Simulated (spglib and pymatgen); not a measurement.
```cif
data_Al2EuSi2
_chemical_formula_sum 'Eu1 Al2 Si2'
_space_group_name_H-M_alt 'P-3m1'
_space_group_IT_number 164
_space_group_name_Hall '-P 3 2"'
_cell_length_a 4.17611
_cell_length_b 4.17611
_cell_length_c 7.12037
_cell_angle_alpha 90.000
_cell_angle_beta 90.000
_cell_angle_gamma 120.000
loop_
_atom_site_label
_atom_site_type_symbol
_atom_site_symmetry_multiplicity
_atom_site_Wyckoff_symbol
_atom_site_fract_x
_atom_site_fract_y
_atom_site_fract_z
_atom_site_occupancy
Eu1 Eu 1 a 0.00000 0.00000 0.00000 1
Al1 Al 2 d 0.66667 0.33333 0.36993 1
Si1 Si 2 d 0.33333 0.66667 0.26914 1
```

Task: Compute the powder pattern for Cu Kα radiation (λ = 1.54184 Å).

Result: Simulated powder pattern, Cu Kα, λ = 1.54184 Å (kinematic, ideal powder, no thermal factors, no anomalous dispersion; the 30 strongest lines at most, above 1 %, up to 2θ = 90°):

```
2θ (°)  I/Imax (%)                    hkl
------  ----------  ---------------------
12.43           36                 (0001)
24.62           19             (1 0 -1 0)
25.01          5.7                 (0002)
27.66          100  (0 1 -1 1)+(1 0 -1 1)
35.38           59  (0 1 -1 2)+(1 0 -1 2)
37.91           11                 (0003)
43.33           33             (1 1 -2 0)
45.26           10             (1 1 -2 1)
45.72           17  (1 0 -1 3)+(0 1 -1 3)
50.47          3.0             (2 0 -2 0)
50.68          5.6             (1 1 -2 2)
51.33          2.2                 (0004)
52.19           17  (2 0 -2 1)+(0 2 -2 1)
57.13           15  (2 0 -2 2)+(0 2 -2 2)
57.72         10.0  (0 1 -1 4)+(1 0 -1 4)
58.91           18             (1 1 -2 3)
64.82          6.0  (0 2 -2 3)+(2 0 -2 3)
68.66          2.4             (2 1 -3 0)
69.37          5.3             (1 1 -2 4)
70.10           14  (1 2 -3 1)+(2 1 -3 1)
71.15          6.5  (0 1 -1 5)+(1 0 -1 5)
74.33           13  (1 2 -3 2)+(2 1 -3 2)
74.85          4.6  (2 0 -2 4)+(0 2 -2 4)
79.51          5.6             (3 0 -3 0)
80.87          1.9  (3 0 -3 1)+(0 3 -3 1)
81.21          6.4  (2 1 -3 3)+(1 2 -3 3)
81.88          3.5             (1 1 -2 5)
84.93          1.3  (3 0 -3 2)+(0 3 -3 2)
86.27          4.7  (1 0 -1 6)+(0 1 -1 6)
87.11          3.9  (2 0 -2 5)+(0 2 -2 5)
```

Structure: Materials Project mp-20595, relaxed with DFT. By spglib and pymatgen, symprec 0.01 Å.
